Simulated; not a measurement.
The Si1–Si2 bond of H4Si2 (SMILES [SiH2]=[SiH2]) is stretched (multiplicity 1, the rest rigid).
Geometry at rest (charge 0, multiplicity 1):
```xyz
6

Si    -1.063    -0.034     0.183
Si     1.063     0.034    -0.183
H     -1.879     1.172    -0.074
H     -1.802    -1.286    -0.083
H      1.879    -1.172     0.074
H      1.802     1.286     0.083
```

Cores are frozen in the correlated methods.

Codes used: unnamed code (Gaussian orbitals). Each number belongs to the level named beside it.

Natural occupations of CASSCF(4,4)/cc-pV(T+d)Z:

| R (Å) | occupations |
|---|---|
| 2.159 | 1.980 1.868 0.131 0.021 |
| 3.778 | 1.905 1.865 0.130 0.100 |
| 6.908 | 1.883 1.882 0.118 0.118 |

Task: Count the electrons that have left the 2 most occupied orbitals, and the effectively unpaired electrons Σ min(n, 2 − n).

Result: 
- R = 2.159 Å: 0.15 electrons in the weakly occupied orbitals, 0.30 unpaired
- R = 3.778 Å: 0.23 electrons in the weakly occupied orbitals, 0.46 unpaired
- R = 6.908 Å: 0.24 electrons in the weakly occupied orbitals, 0.47 unpaired
Each bonding pair that breaks into one electron on either fragment adds two; pairs that stay whole add only the little that their own correlation moves into empty orbitals.

The program is a quantum-chemistry and plane-wave code.
